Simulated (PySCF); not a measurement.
Gas-phase reaction: 2 CH₃NH₂ + 5 C₂H₂ (acetylene) → 2 NH₂ + 4 C₃H₄ (cyclic)

Method: PySCF energies plus ideal-gas RRHO corrections (1 bar). † marks an energy on the PBE0/def2-TZVP geometry and frequencies. MP2 and CCSD(T) freeze the core. Open shells (unrestricted): NH₂ (multiplicity 2); the rest are closed-shell singlets. MP2 isn't extrapolated to the basis-set limit. CCSD(T) isn't extrapolated to the basis-set limit.

CCSD(T)/def2-SVP† gives ΔH°(298 K) = 333 kJ.

### Question
What do LDA/def2-TZVP†, BLYP/def2-TZVP†, MP2/def2-TZVPP† give?

### Answer
LDA/def2-TZVP†: 262 kJ; BLYP/def2-TZVP†: 416 kJ; MP2/def2-TZVPP†: 415 kJ. For scale, ΔH°(298 K) is 333 kJ at this level, 354 kJ at ωB97M-V/def2-TZVP†, and runs from 193 to 515 kJ over the 20 levels computed.
